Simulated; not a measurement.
Unnamed-code run on CoPt (P4/mmm, 2 atoms in the cell): self-consistent single point

Method of the run: PBE (plane waves, PAW; the unnamed code).

Input as run:

Input for the unnamed code:
```yaml
# CoPt
crystal:
  lattice:
    - [2.70345000, 0.00000000, 0.00000000]
    - [0.00000000, 2.70345000, 0.00000000]
    - [0.00000000, 0.00000000, 3.71850000]
  atoms:
    - { symbol: Co, position_ang: [0.00000000, 0.00000000, 0.00000000], spin: 2.0 }
    - { symbol: Pt, position_ang: [1.35172500, 1.35172500, 1.85925000] }
basis:
  ecutwfc: 420.0
kpoints:
  mp_grid: { grid: [12, 12, 9] }
hamiltonian:
  xc: pbe
  pseudopotentials: { kind: paw }
magnetization:
  spin_polarized: true
scf:
  occupations: { method: gaussian, width: 0.1 }
output:
  forces: true
  eigenvalues: true
  stress: true
```

Log, with long lists cut:

```
WARN dft: RAYON_NUM_THREADS=1 ignored (pool sized by the plan → 1); use --threads N
Pseudopotentials: kind: paw
Pseudopotential: Co, paw, valence charge 17
Pseudopotential: Pt, paw, valence charge 18
Crystal: 2 atoms, lattice volume = 27.177 Å³
Basis set: ecut = 420 eV, 529 PW (Γ), exchange–correlation on 40×40×50 points (8 copies of the dense FFT grid, shifted against one another)
Bands: 23, of which v1, the nominal top of the filled ones, is band 18 counted from 1 (17 counted from 0)
Symmetry: 16 space group operations
Space group: P4/mmm (ITA 123), of the structure as read, at distance tolerance 3.0e-5 Å
Magnetic group: BNS 123.339 (UNI 999), of the structure as read, at distance tolerance 3.0e-5 Å
k-points: 140 of 1296
Initial density: superposition of atomic densities (chi_scale 0.1, normalization cell)
Starting moments: Σ|m| = 2 μB on 1 of 2 sites
Initial wavefunctions: pseudopotential atomic-orbital guess
Eigensolver: davidson
Functional: x = pbe(κ = 0.804, μ = 0.2195149727645171), c = pbe(β = 0.06672455060314922)
SCF iter   1: F=—  HF=-17649.085238 eV  |F-HF|=—  |Δ(HF+E_count)|=         —  Δρ=7.03e-2 (↑4.18e-2 ↓7.03e-2)  dr2=4.81e0  dr2_m=7.35e-2  M=2.096 μB ∫|m|=2.156 μB  β_m=0.30  ethr=3.10e-3  ⟨swp⟩=5.0  Hψ=24190  notcnv=0
Mixer restart at iter 1: flushing history
all-band conjugate gradients solve this SCF's bands
preconditioner: auto → none
SCF iter   2: F=—  HF=-17649.127716 eV  |F-HF|=—  |Δ(HF+E_count)|=   4.25e-2  Δρ=4.76e-2 (↑2.56e-2 ↓4.76e-2)  dr2=1.73e0  dr2_m=9.71e-2  M=2.238 μB ∫|m|=2.318 μB  β_m=0.52  ethr=3.10e-3  ⟨swp⟩=2.0  Hψ=9947  notcnv=0  defer=217
SCF iter   3: F=—  HF=-17649.310395 eV  |F-HF|=—  |Δ(HF+E_count)|=   1.83e-1  Δρ=1.05e-2 (↑1.05e-2 ↓8.79e-3)  dr2=1.65e-2  dr2_m=1.55e-2  M=2.311 μB ∫|m|=2.450 μB  β_m=0.63  ethr=3.10e-3  ⟨swp⟩=2.3  Hψ=10614  notcnv=0  defer=217
SCF iter   4: F=—  HF=-17649.337688 eV  |F-HF|=—  |Δ(HF+E_count)|=         —  Δρ=9.05e-3 (↑3.27e-3 ↓9.05e-3)  dr2=1.52e-2  dr2_m=4.98e-3  M=2.325 μB ∫|m|=2.484 μB  β_m=0.63  ethr=4.71e-5  ⟨swp⟩=2.0  Hψ=13469  notcnv=0  defer=223
Mixer restart at iter 4: flushing history
SCF iter   5: F=—  HF=-17649.344124 eV  |F-HF|=—  |Δ(HF+E_count)|=   6.44e-3  Δρ=1.29e-2 (↑8.57e-3 ↓1.29e-2)  dr2=8.91e-2  dr2_m=1.67e-3  M=2.278 μB ∫|m|=2.447 μB  β_m=0.35  ethr=4.34e-5  ⟨swp⟩=2.0  Hψ=12399  notcnv=0  defer=222  recentre
SCF iter   6: F=—  HF=-17649.336718 eV  |F-HF|=—  |Δ(HF+E_count)|=   7.41e-3  Δρ=4.34e-3 (↑2.12e-3 ↓4.34e-3)  dr2=2.99e-3  dr2_m=1.70e-3  M=2.316 μB ∫|m|=2.482 μB  β_m=0.50  ethr=4.34e-5  ⟨swp⟩=2.0  Hψ=14512  notcnv=0  defer=229
SCF iter   7: F=—  HF=-17649.338029 eV  |F-HF|=—  |Δ(HF+E_count)|=   1.31e-3  Δρ=8.85e-4 (↑3.02e-4 ↓8.85e-4)  dr2=3.00e-4  dr2_m=5.58e-5  M=2.305 μB ∫|m|=2.479 μB  β_m=0.45  ethr=8.53e-6  ⟨swp⟩=2.2  Hψ=8424  notcnv=0  defer=229
SCF iter   8: F=—  HF=-17649.338083 eV  |F-HF|=—  |Δ(HF+E_count)|=   5.37e-5  Δρ=4.32e-4 (↑1.64e-4 ↓4.32e-4)  dr2=2.55e-5  dr2_m=1.65e-5  M=2.304 μB ∫|m|=2.481 μB  β_m=0.73  ethr=8.56e-7  ⟨swp⟩=2.3  Hψ=9866  notcnv=0  defer=229
SCF iter   9: F=—  HF=-17649.338099 eV  |F-HF|=—  |Δ(HF+E_count)|=   1.62e-5  Δρ=1.07e-4 (↑5.20e-5 ↓1.07e-4)  dr2=1.29e-6  dr2_m=7.64e-7  M=2.304 μB ∫|m|=2.481 μB  β_m=0.86  ethr=7.28e-8  ⟨swp⟩=2.0  Hψ=10259  notcnv=0  defer=229
SCF iter  10: F=—  HF=-17649.338100 eV  |F-HF|=—  |Δ(HF+E_count)|=   6.07e-7  Δρ=3.83e-5 (↑2.43e-5 ↓3.83e-5)  dr2=5.48e-7  dr2_m=6.22e-8  M=2.303 μB ∫|m|=2.481 μB  β_m=0.93  ethr=3.68e-9  ⟨swp⟩=2.0  Hψ=10711  notcnv=0  defer=229
SCF iter  11: F=—  HF=-17649.338100 eV  |F-HF|=—  |Δ(HF+E_count)|=   1.86e-7  Δρ=1.39e-5 (↑2.78e-6 ↓1.39e-5)  dr2=5.05e-8  dr2_m=9.66e-9  M=2.303 μB ∫|m|=2.481 μB  β_m=0.97  ethr=1.57e-9  ⟨swp⟩=2.0  Hψ=8341  notcnv=0  defer=229
SCF iter  12: F=-17649.338100 eV  HF=-17649.338100 eV  |F-HF|=2.04e-9  |Δ(HF+E_count)|=   5.70e-9  Δρ=2.71e-6 (↑1.23e-6 ↓2.71e-6)  dr2=2.23e-9  dr2_m=2.16e-10  M=2.303 μB ∫|m|=2.481 μB  ethr=1.44e-10  ⟨swp⟩=5.1  Hψ=22329  notcnv=0
SCF 1 converged in 12 iterations: F = -17649.338100 eV  dr2 = 2.23e-9
SCF converged after 12 iterations
Magnetization: 2.3033 μB (18.6517 up, 16.3483 down)
Absolute magnetization: 2.4814 μB (∫|ρ↑−ρ↓|, with the PAW one-centre terms)
Spin contamination: 0.0512 ħ² per cell (⟨S²⟩ above its minimum at these occupations)
Per-site moments (μB) at R_I (Å): [(1.9564182606181197, 1.1000015780154697), (0.42871698985290946, 1.1000015780154697)]
Free energy (F): -17649.338100 eV
Harris-Foulkes:  -17649.338100 eV  (|F-HF|=2.04e-9)
Internal energy: -17649.326074 eV  (E = F + TS)
E sigma→0 (E₀):  -17649.332087 eV
Entropy (-TS):   -0.012026 eV (-6.013 meV/atom)
Fermi energy:    20.412114 eV
--- Per-component energies (eV) ---
  E_band       = -400.114849
  E_kinetic    = 1087.377865
  E_local      = -4468.189886  (includes V_loc(G=0)·N_el)
  E_nonlocal   = 656.373961
  E_hartree    = 1804.682284
  E_xc         = -419.919691
  E_vxc        = -506.846703  (∫ρ·V_xc dr)
  E_paw        = -10969.954849  (= ΣΔE_a)
  E_vpaw       = -778.191832  (= ΣTr[D̂ρ^β])
  E_aug_tail   = 0.000255  (compensation charges beyond the density's cutoff)
  E_ewald      = -5339.696012
  E_smearing   = -0.012026  (= −TS)
  E_closure    = 0.000000  (closes the sum)
  Σ components = -17649.338100   (vs F -17649.338100, Δ=0.00e0)
--- Forces (eV/Å), atoms counted from 1 ---
  atom   1  Co    -0.00000000    -0.00000000     0.00000000
  atom   2  Pt    -0.00000000    -0.00000000     0.00000000
  max |Σ_I F_I| component: 9.86e-30 eV/Å
--- Stress (GPa, compression-positive) ---
       -1.142498       0.000000       0.000000
        0.000000      -1.142498       0.000000
        0.000000       0.000000      -0.737792
  P = ⅓ Tr σ = -1.0076 GPa (-10.076 kbar)
  The stress holds the Pulay correction. Without it, at fixed plane waves, as pw.x and ABINIT print it: P = -1.1241 GPa
--- Band table (eV; the first three rows and the last of 280) ---
  k-point 0 ↑: bands = ["-78.2992", "-75.8816", "-39.1218", "-39.1218", "-39.1199", "-32.5111", "-32.4014", "-32.4014", "10.7742", "14.1906", "14.2005", "17.0487", "17.0487", "17.4875", "18.3934", "18.7477", "19.9206", "19.9605", "19.9605", [...]
  k-point 1 ↑: bands = ["-78.2992", "-75.8816", "-39.1217", "-39.1217", "-39.1197", "-32.5125", "-32.4015", "-32.4015", "10.9268", "14.2406", "14.2514", "17.1082", "17.1082", "17.4263", "18.4176", "18.6794", "19.8235", "19.8235", "19.8918", [...]
  k-point 2 ↑: bands = ["-78.2991", "-75.8817", "-39.1216", "-39.1216", "-39.1193", "-32.5159", "-32.4017", "-32.4017", "11.3608", "14.3491", "14.4109", "17.2648", "17.2855", "17.2855", "18.4834", "18.4920", "19.4592", "19.4592", "19.8144", [...]
  k-point 139 ↓: bands = ["-78.0036", "-73.5466", "-36.9059", "-36.9059", "-36.8566", "-32.3776", "-32.3776", "-32.1305", "14.4002", "15.6992", "15.6992", "17.7685", "18.7620", "18.7620", "19.1731", "20.2083", "21.2381", "21.4612", "27.4502", [...]
```

The run converged in 12 iterations.

The starting cell has typed, rounded lattice constants, without a prior relaxation at this level. Its lattice was rescaled by up to half a per cent. Spin-orbit coupling is off. The magnetic order is the one reached from the typed start; others were not searched systematically. The unnamed code's pressure includes its estimate of the finite-basis (Pulay) stress.
